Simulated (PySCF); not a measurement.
Computed shifts of a molecule C2H6FNSi, PBE/pcSseg-1 (PySCF), GIAO, gas phase, atoms alike by connectivity averaged where their shifts nearly agree, in ppm (number of nuclei): ²⁹Si: -24.0 (1). ¹⁵N: 45.4 (1). ¹⁹F: -182.6 (1). ¹³C: 149.3 (1), 140.5 (1). ¹H: 6.79 (2), 6.45 (1), 5.31 (1), 1.67 (1), 1.41 (1). References: ²⁹Si against TMS (σ = 335.4 ppm); ¹⁵N against NH3 (σ = 267.0 ppm); ¹⁹F against CFCl3 (σ = 133.6 ppm); ¹³C against TMS (σ = 182.0 ppm); ¹H against TMS (σ = 31.49 ppm), references at their B3LYP-D3(BJ)/def2-TZVP geometries, non-relativistic. Geometry optimised at ωB97X-D3(BJ)/def2-SVP. One conformer was computed; it need not be the lowest.

### Question
Which structure fits?
A. C=C[SiH](N)F
B. C/N=C\[SiH2]F
C. C/C=N/[SiH2]F
D. C=C(F)[SiH2]N

### Answer
A, C=C[SiH](N)F
